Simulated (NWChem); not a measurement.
CH$_{3}$BBrCl; SMILES B(C)(Br)Cl

Computed with NWChem. This build's default masses of Se (78.918 u) and Br (79.917 u) are each other's, which moves their modes by up to 0.6 %. Each level has its own optimisation; frequencies are unscaled.

For level PBE-D3(BJ)/def2-SVP:

```
Property                      Value
----------------------------  -----
r B–Cl (Å)                    1.763
zero-point energy (kcal/mol)   25.8
dipole (D)                     1.33
```

Problem. Estimate the same quantities for level B3LYP/3-21G.

Solution. 
| Quantity | Result |
|---|---|
| r B–Cl (Å) | 1.801 |
| zero-point energy (kcal/mol) | 26.8 |
| dipole (D) | 1.91 |
